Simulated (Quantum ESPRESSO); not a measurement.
# Magnetic state of MnCo3Si4 (B20 Mn1Co3Si4) from several starts, part 2 of 2

Wanted: the moments of MnCo3Si4 (B20 Mn1Co3Si4) and the energy of each order that was tried.

Quantum ESPRESSO 7.5; PBE; plane waves with GBRV 1.5 PBE potentials, no spin-orbit coupling.

So far, absolute magnetization (μB): step 2 (start 1: ferro ++++) 2.24.

### Step 3. Run 2 (antiferro +−+−)

pw.in reads:

```
&CONTROL
  calculation = 'scf'
  prefix = 'pwscf'
  outdir = './tmp'
  pseudo_dir = './pseudo'
  disk_io = 'nowf'
/
&SYSTEM
  ibrav = 0
  celldm(1) = 8
  nat = 8
  ntyp = 4
  ecutwfc = 40
  ecutrho = 280
  nbnd = 54
  occupations = 'smearing'
  smearing = 'fd'
  degauss = 0.00367493
  nspin = 2
  starting_magnetization(1) = 0.0588
  starting_magnetization(2) = -0.0588
  starting_magnetization(3) = -0.1333
  starting_magnetization(4) = 0
/
&ELECTRONS
  conv_thr = 1.6d-08
  electron_maxstep = 150
  mixing_beta = 0.3
/
ATOMIC_SPECIES
Co1    58.9332 co_pbe_v1.2.uspp.F.UPF
Co2    58.9332 co_pbe_v1.2.uspp.F.UPF
Mn     54.9380 mn_pbe_v1.5.uspp.F.UPF
Si     28.0850 si_pbe_v1.uspp.F.UPF
CELL_PARAMETERS alat
   1.0565931194314    0.0000000000000    0.0000000000000
   0.0000000000000    1.0565931194314    0.0000000000000
   0.0000000000000    0.0000000000000    1.0565931194314
ATOMIC_POSITIONS crystal
Co1     0.1415000000    0.1415000000    0.1415000000
Co2     0.3585000000    0.8585000000    0.6415000000
Co1     0.8585000000    0.6415000000    0.3585000000
Mn      0.6415000000    0.3585000000    0.8585000000
Si      0.8442500000    0.8442500000    0.8442500000
Si      0.6557500000    0.1557500000    0.3442500000
Si      0.1557500000    0.3442500000    0.6557500000
Si      0.3442500000    0.6557500000    0.1557500000
K_POINTS automatic
10 10 10 0 0 0
```

On the command line:

```bash
OMP_NUM_THREADS=1 mpirun -n 4 pw.x -nk 4 -in pw.in > pw.out
```

Log:

```text
[banner, memory and clock lines left out]
Program PWSCF v.7.5 starts

     bravais-lattice index     =            0
     lattice parameter (alat)  =       8.0000  a.u.
     unit-cell volume          =     603.9393 (a.u.)^3
     number of atoms/cell      =            8
     number of atomic types    =            4
     number of electrons       =        82.00
     number of Kohn-Sham states=           54
     kinetic-energy cutoff     =      40.0000  Ry
     charge density cutoff     =     280.0000  Ry
     scf convergence threshold =      1.6E-08
     mixing beta               =       0.3000
     number of iterations used =            8  plain     mixing
     Exchange-correlation= SLA  PW   PBE  PBE
                           (   1   4   3   4   0   0   0)

     celldm(1)=   8.000000  celldm(2)=   0.000000  celldm(3)=   0.000000
     celldm(4)=   0.000000  celldm(5)=   0.000000  celldm(6)=   0.000000

     crystal axes: (cart. coord. in units of alat)
               a(1) = (   1.056593   0.000000   0.000000 )
               a(2) = (   0.000000   1.056593   0.000000 )
               a(3) = (   0.000000   0.000000   1.056593 )

     reciprocal axes: (cart. coord. in units 2 pi/alat)
               b(1) = (  0.946438  0.000000  0.000000 )
               b(2) = (  0.000000  0.946438  0.000000 )
               b(3) = (  0.000000  0.000000  0.946438 )

     PseudoPot. # 1 for Co read from file:
     co_pbe_v1.2.uspp.F.UPF
     Pseudo is Ultrasoft + core correction, Zval = 17.0

     PseudoPot. # 2 for Co read from file:
     co_pbe_v1.2.uspp.F.UPF
     Pseudo is Ultrasoft + core correction, Zval = 17.0

     PseudoPot. # 3 for Mn read from file:
     mn_pbe_v1.5.uspp.F.UPF
     Pseudo is Ultrasoft + core correction, Zval = 15.0

     PseudoPot. # 4 for Si read from file:
     si_pbe_v1.uspp.F.UPF
     Pseudo is Ultrasoft + core correction, Zval =  4.0

     atomic species   valence    mass     pseudopotential
     Co1              17.00    58.93320     Co( 1.00)
     Co2              17.00    58.93320     Co( 1.00)
     Mn               15.00    54.93800     Mn( 1.00)
     Si                4.00    28.08500     Si( 1.00)

     Starting magnetic structure
     atomic species   magnetization
     Co1             0.059
     Co2            -0.059
     Mn             -0.133
     Si              0.000

     No symmetry found

   Cartesian axes

     site n.     atom                  positions (alat units)
         1        Co1    tau(   1) = (   0.1495079   0.1495079   0.1495079  )
         2        Co2    tau(   2) = (   0.3787886   0.9070852   0.6778045  )
         3        Co1    tau(   3) = (   0.9070852   0.6778045   0.3787886  )
         4        Mn     tau(   4) = (   0.6778045   0.3787886   0.9070852  )
         5        Si     tau(   5) = (   0.8920287   0.8920287   0.8920287  )
         6        Si     tau(   6) = (   0.6928609   0.1645644   0.3637322  )
         7        Si     tau(   7) = (   0.1645644   0.3637322   0.6928609  )
         8        Si     tau(   8) = (   0.3637322   0.6928609   0.1645644  )

     number of k points=   504  Fermi-Dirac smearing, width (Ry)=  0.0037

     Number of k-points >= 100: set verbosity='high' to print them.

     Dense  grid:    47833 G-vectors     FFT dimensions: (  45,  45,  45)

     Smooth grid:    20479 G-vectors     FFT dimensions: (  36,  36,  36)

     Check: negative core charge=   -0.000030
     Generating pointlists ...
     new r_m :   0.2244 (alat units)  1.7952 (a.u.) for type    1
     new r_m :   0.2244 (alat units)  1.7952 (a.u.) for type    2
     new r_m :   0.2244 (alat units)  1.7952 (a.u.) for type    3
     new r_m :   0.2244 (alat units)  1.7952 (a.u.) for type    4

     Initial potential from superposition of free atoms

     starting charge      78.4972, renormalised to      82.0000
     Starting wfcs are   68 randomized atomic wfcs

     Self-consistent Calculation

     iteration #  1     ecut=    40.00 Ry     beta= 0.30
     Davidson diagonalization with overlap
     ethr =  1.00E-02,  avg # of iterations =  3.9

     total energy              =   -1128.76098808 Ry
     estimated scf accuracy    <      46.79271902 Ry

     total magnetization       =    -0.37 Bohr mag/cell
     absolute magnetization    =     2.50 Bohr mag/cell

     iteration #  2     ecut=    40.00 Ry     beta= 0.30
     Davidson diagonalization with overlap
     ethr =  1.00E-02,  avg # of iterations =  3.0

     total energy              =   -1141.95885359 Ry
     estimated scf accuracy    <      48.03378431 Ry

     total magnetization       =    -1.61 Bohr mag/cell
     absolute magnetization    =     1.83 Bohr mag/cell

     [... further iterations left out ...]

     iteration # 25     ecut=    40.00 Ry     beta= 0.30
     Davidson diagonalization with overlap
     ethr =  3.46E-10,  avg # of iterations =  2.0

     total energy              =   -1145.36532679 Ry
     estimated scf accuracy    <       0.00000004 Ry

     total magnetization       =    -1.86 Bohr mag/cell
     absolute magnetization    =     2.24 Bohr mag/cell

     iteration # 26     ecut=    40.00 Ry     beta= 0.30
     Davidson diagonalization with overlap
     ethr =  5.38E-11,  avg # of iterations =  2.7

     Magnetic moment per site  (integrated on atomic sphere of radius R)
     atom   1 (R=0.224)  charge= 15.3095  magn= -0.3864
     atom   2 (R=0.224)  charge= 15.3095  magn= -0.3864
     atom   3 (R=0.224)  charge= 15.3095  magn= -0.3863
     atom   4 (R=0.224)  charge= 13.0598  magn= -0.8045
     atom   5 (R=0.224)  charge=  1.7467  magn=  0.0188
     atom   6 (R=0.224)  charge=  1.7478  magn=  0.0188
     atom   7 (R=0.224)  charge=  1.7478  magn=  0.0188
     atom   8 (R=0.224)  charge=  1.7392  magn=  0.0198

     End of self-consistent calculation

     Number of k-points >= 100: set verbosity='high' to print the bands.

     the Fermi energy is    16.1759 ev

!    total energy              =   -1145.36532684 Ry
     estimated scf accuracy    <       0.00000001 Ry
     smearing contrib. (-TS)   =      -0.00285880 Ry
     internal energy E=F+TS    =   -1145.36246804 Ry

     The total energy is F=E-TS. E is the sum of the following terms:
     one-electron contribution =    -728.71667721 Ry
     hartree contribution      =     413.54058956 Ry
     xc contribution           =    -142.67262187 Ry
     ewald contribution        =    -687.51375852 Ry

     total magnetization       =    -1.86 Bohr mag/cell
     absolute magnetization    =     2.24 Bohr mag/cell

     convergence has been achieved in  26 iterations
```

The job ended after 27 min (4 MPI ranks of Arm Neoverse V1, shared host; peak memory 2.6 GiB).

Spin moment in the atom's sphere by atom:

```
atom  spin moment in the atom's sphere (μB)
 Co1                                 -0.386
 Co2                                 -0.386
 Co3                                 -0.386
 Mn4                                 -0.804
 Si5                                  0.019
 Si6                                  0.019
 Si7                                  0.019
 Si8                                  0.020
```

This step gave:

```yaml
smearing_term_ts: 0.03890 eV
magnetization: -1.859 μB
absolute_magnetization: 2.242 μB
final_state: ferromagnetic
```

The typed signs were not kept.

### Step 4. Run 3, typed as no spin polarisation

pw.in, as its differences from that of step 3:

```diff
@@ -11,3 +11,3 @@
   nat = 8
-  ntyp = 4
+  ntyp = 3
   ecutwfc = 40
@@ -18,7 +18,2 @@
   degauss = 0.00367493
-  nspin = 2
-  starting_magnetization(1) = 0.0588
-  starting_magnetization(2) = -0.0588
-  starting_magnetization(3) = -0.1333
-  starting_magnetization(4) = 0
 /
@@ -30,4 +25,3 @@
 ATOMIC_SPECIES
-Co1    58.9332 co_pbe_v1.2.uspp.F.UPF
-Co2    58.9332 co_pbe_v1.2.uspp.F.UPF
+Co     58.9332 co_pbe_v1.2.uspp.F.UPF
 Mn     54.9380 mn_pbe_v1.5.uspp.F.UPF
@@ -39,5 +33,5 @@
 ATOMIC_POSITIONS crystal
-Co1     0.1415000000    0.1415000000    0.1415000000
-Co2     0.3585000000    0.8585000000    0.6415000000
-Co1     0.8585000000    0.6415000000    0.3585000000
+Co      0.1415000000    0.1415000000    0.1415000000
+Co      0.3585000000    0.8585000000    0.6415000000
+Co      0.8585000000    0.6415000000    0.3585000000
 Mn      0.6415000000    0.3585000000    0.8585000000
```

Log:

```text
     [... lines left out ...]
Program PWSCF v.7.5 starts
     [... lines left out ...]
     number of atoms/cell      =            8
     [... lines left out ...]
     number of electrons       =        82.00
     number of Kohn-Sham states=           54
     kinetic-energy cutoff     =      40.0000  Ry
     charge density cutoff     =     280.0000  Ry
     scf convergence threshold =      1.6E-08
     [... lines left out ...]
      3 Sym. Ops. (no inversion) found ( 2 have fractional translation)
     [... lines left out ...]
     number of k points=   172  Fermi-Dirac smearing, width (Ry)=  0.0037
     [... lines left out ...]
     iteration # 17     ecut=    40.00 Ry     beta= 0.30
     [... lines left out ...]
     the Fermi energy is    16.1177 ev
!    total energy              =   -1145.36288638 Ry
     estimated scf accuracy    <          4.7E-09 Ry
     smearing contrib. (-TS)   =      -0.00485571 Ry
     [... lines left out ...]
     convergence has been achieved in  17 iterations
```

Elapsed: 3.2 min, on 4 MPI ranks; peak memory 0.79 GiB.

Numbers from this step:

| Property | Result |
| --- | --- |
| smearing term TS | 0.06607 eV |
| final state | non-magnetic (no spin polarisation) |

### Step 5. Energies of the orders

An order is kept where moments of 0.15 μB or more survive with the typed signs; meshes match where a doubled cell samples the same k points as the first cell.

Orders:

```
               start    final state  typed order kept  energy over the lowest (meV a seeded atom)  largest site moment (μB)  net moment (μB a cell of the first run)  mesh matched  CPU time (s)
          ferro ++++  ferromagnetic               yes                                           0                    0.8025                                    1.858           yes          1871
      antiferro +-+-  ferromagnetic                no                                    0.004368                    0.8045                                    1.859           yes          6577
no spin polarisation   non-magnetic                 -                                       8.305                         0                                        0           yes         777.5
```

### Step 6. Results

| Item | Value |
| --- | --- |
| lowest state found | ferromagnetic (from ferro ++++ and antiferro +-+-) |
| largest site moment | 0.803 μB |
| state without moments | 8.31 meV a seeded atom higher |

In words: At this level spin polarisation gains little. 1 start left the typed signs, so such an energy belongs to the state reached, not the one typed. Only these 3 starts were compared; other wavevectors, canted and longer-period orders were not.

[Logs and program files are shortened in this print: banners, set-up blocks, solver, clock and traceback lines can be left out without a mark of their own.]

[Logs are printed without paths, hosts, clocks, repeated set-up lines and the standing remarks that a program may print on its own settings, such as how far it seeks lower states.]

[Hosts, paths, dates, database ids (printed as entryN), source tags and the programs' standing remarks are cut or masked in the printed files.]

[Where a cell is said to come from a database of computed structures, the database is the Materials Project.]
